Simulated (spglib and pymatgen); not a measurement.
Simulated powder pattern, Co Kα, λ = 1.79026 Å (kinematic, ideal powder, no thermal factors, no anomalous dispersion; the 14 strongest lines at most, above 1 %, up to 2θ = 90°):

```tsv
2θ (°)	I/Imax (%)
14.87	23
25.75	21
30.66	16
40.87	57
41.17	56
47.56	100
47.60	100
48.03	99
69.15	27
69.90	54
69.94	55
69.97	27
88.59	26
89.36	27
```

Problem. Pick the candidate that matches the pattern.
(A) ScHO2, Pnma (No. 62), a = 10.3150 Å, b = 3.2196 Å, c = 4.7673 Å, α = β = γ = 90.00°
(B) Sc6N2O5, C2/m (No. 12), a = 9.9682 Å, b = 4.3987 Å, c = 6.9941 Å, α = γ = 90.00°, β = 98.51°
(C) ScOF, P2₁/c (No. 14), a = 5.2843 Å, b = 4.8830 Å, c = 5.7446 Å, α = γ = 90.00°, β = 91.28°
(D) Si2N2O, Cmc2₁ (No. 36), a = 8.8897 Å, b = 5.5041 Å, c = 4.8586 Å, α = β = γ = 90.00°

Solution. B, Sc6N2O5, C2/m (No. 12), a = 9.9682 Å, b = 4.3987 Å, c = 6.9941 Å, α = γ = 90.00°, β = 98.51°

Other candidates: ScHO2, DFT-relaxed, Materials Project mp-625663; ScOF, DFT-relaxed, Materials Project mp-4662; Si2N2O, DFT-relaxed, Materials Project mp-4497.

Coordinates from mp-755813 of the Materials Project (computed, not measured). Analysis: spglib and pymatgen, 0.01 Å.
